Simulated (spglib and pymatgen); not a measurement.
# CeGa3Cu in I-4m2

Space group I-4m2 (No. 119); a = b = 4.1988 Å, c = 10.4845 Å, α = β = γ = 90.00°

```json
[
 {"atom": "Ce", "site": "2a", "symmetry": "-4m2", "x": "0.0000", "y": "0.0000", "z": "0.0000"},
 {"atom": "Ga", "site": "4e", "symmetry": "2mm.", "x": "0.0000", "y": "0.0000", "z": "0.3817"},
 {"atom": "Ga", "site": "2c", "symmetry": "-4m2", "x": "0.0000", "y": "0.5000", "z": "0.2500"},
 {"atom": "Cu", "site": "2d", "symmetry": "-4m2", "x": "0.5000", "y": "0.0000", "z": "0.2500"}
]
```

Task: Generate every atomic position in the conventional cell.

Result: 10 atoms, in fractional coordinates:

| atom | x | y | z |
|---|---|---|---|
| Ce | 0.0000 | 0.0000 | 0.0000 |
| Ce | 0.5000 | 0.5000 | 0.5000 |
| Ga | 0.0000 | 0.0000 | 0.3817 |
| Ga | 0.0000 | 0.0000 | 0.6183 |
| Ga | 0.5000 | 0.5000 | 0.1183 |
| Ga | 0.5000 | 0.5000 | 0.8817 |
| Ga | 0.0000 | 0.5000 | 0.2500 |
| Ga | 0.5000 | 0.0000 | 0.7500 |
| Cu | 0.0000 | 0.5000 | 0.7500 |
| Cu | 0.5000 | 0.0000 | 0.2500 |

Coordinates from mp-1226613 of the Materials Project (computed, not measured). Worked out with spglib and pymatgen to 0.01 Å.
